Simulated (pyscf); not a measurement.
`[F][B]([F])[F]` + `[Cl][Ti]([Cl])([Cl])[Cl]` → `[F][B]([F])[Cl]` + `[F][Ti]([Cl])([Cl])[Cl]` (four-centre exchange; singlet surface; B–F, Cl–Ti broken, B–Cl, F–Ti formed). Optimised with ωB97X-D3(BJ)/def2-SVP in PySCF. Rate constants from transition-state theory, ωB97M-D3(BJ)/def2-TZVP energies (ideal gas, 1 atm, RRHO with modes under 100 cm⁻¹ raised to 100, one conformer, R ln 2 for chiral ones without a mode under 150 cm⁻¹; no tunnelling), k in cm³ molecule⁻¹ s⁻¹.

| T (K) | 1000/T | log10 k |
|---|---|---|
| 298 | 3.354 | -24.31 |
| 600 | 1.667 | ? |
| 900 | 1.111 | -16.74 |
| 1200 | 0.833 | -15.60 |

### Question
Fit an Arrhenius line to the three values, give the activation energy, and predict k at 600 K.

### Answer
Least squares gives log10 k = -12.84 − 3.42 × 1000/T, so Ea = 3.42 × ln 10 × 1.987 = 15.6 kcal/mol, against an electronic barrier of 13.2. At 600 K the line gives -18.54; the computed value is -18.81 (ΔG‡ = 35.2 kcal/mol), a factor 1.9 under the line, since the plot is curved. One saddle was located; it need not be the lowest between these sides.
